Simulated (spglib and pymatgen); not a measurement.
Space group P6₃/mmc (No. 194); a = 5.157 Å, b = 5.157 Å, c = 8.373 Å, α = 90.00°, β = 90.00°, γ = 120.00°

| atom | site | symmetry | x | y | z |
|---|---|---|---|---|---|
| Mg | 4f | 3m. | 0.3333 | 0.6667 | 0.0622 |
| Zn | 2a | -3m. | 0.0000 | 0.0000 | 0.0000 |
| Zn | 6h | mm2 | 0.3396 | 0.1698 | 0.2500 |

**Question.** Describe the stacking of atomic layers parallel to (101) and the surface mesh of an ideal cut.

**Answer.** Surface mesh 5.157 Å × 9.833 Å, angle 105.2°, area 48.94 Å². The stacking repeats (up to a lateral shift) every 3.940 Å. Layers (atoms within 0.1 Å grouped), per mesh:

```json
[
 {"layer": "1", "height (Å)": "0.03", "atoms": "Mg Zn", "gap to next (Å)": "0.38"},
 {"layer": "2", "height (Å)": "0.41", "atoms": "Zn", "gap to next (Å)": "0.38"},
 {"layer": "3", "height (Å)": "0.79", "atoms": "Zn Mg", "gap to next (Å)": "0.69"},
 {"layer": "4", "height (Å)": "1.48", "atoms": "Mg", "gap to next (Å)": "0.59"},
 {"layer": "5", "height (Å)": "2.07", "atoms": "Zn2", "gap to next (Å)": "0.32"},
 {"layer": "6", "height (Å)": "2.38", "atoms": "Zn", "gap to next (Å)": "0.32"},
 {"layer": "7", "height (Å)": "2.70", "atoms": "Zn2", "gap to next (Å)": "0.59"},
 {"layer": "8", "height (Å)": "3.28", "atoms": "Mg", "gap to next (Å)": "0.69"}
]
```

Structure: Materials Project mp-1124, relaxed with DFT. By spglib and pymatgen, symprec 0.01 Å.
